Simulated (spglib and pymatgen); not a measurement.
Simulated powder pattern, Fe Kα, λ = 1.93735 Å (kinematic, ideal powder, no thermal factors, no anomalous dispersion; the 14 strongest lines at most, above 1 %, up to 2θ = 90°):

```
2θ (°)  I/Imax (%)
------  ----------
17.13           84
17.44          100
23.04           19
23.35           18
23.81           16
25.97           30
27.01           25
29.39           17
32.49           32
34.89           28
37.27           19
38.44           15
41.36           29
41.38           31
```

Problem. To which candidate does the pattern belong?
(A) Tl2WCl6, Fm-3m (No. 225), a = b = c = 9.8710 Å, α = β = γ = 90.00°
(B) W2NCl8, P-1 (No. 2), a = 6.4917 Å, b = 6.5476 Å, c = 6.9879 Å, α = 90.21°, β = 97.64°, γ = 96.65°
(C) KWCl6, C2/c (No. 15), a = 11.6580 Å, b = 6.3213 Å, c = 11.8829 Å, α = γ = 90.00°, β = 101.34°
(D) Ca2WN2, C2/m (No. 12), a = 10.9815 Å, b = 5.1448 Å, c = 6.5859 Å, α = γ = 90.00°, β = 116.79°

Solution. B, W2NCl8, P-1 (No. 2), a = 6.4917 Å, b = 6.5476 Å, c = 6.9879 Å, α = 90.21°, β = 97.64°, γ = 96.65°

Other candidates: Ca2WN2, DFT-relaxed, Materials Project mp-1446433; Tl2WCl6, DFT-relaxed, Materials Project mp-29556; KWCl6, DFT-relaxed, Materials Project mp-1211264.

Coordinates from mp-570568 of the Materials Project (computed, not measured). By spglib and pymatgen, symprec 0.01 Å.
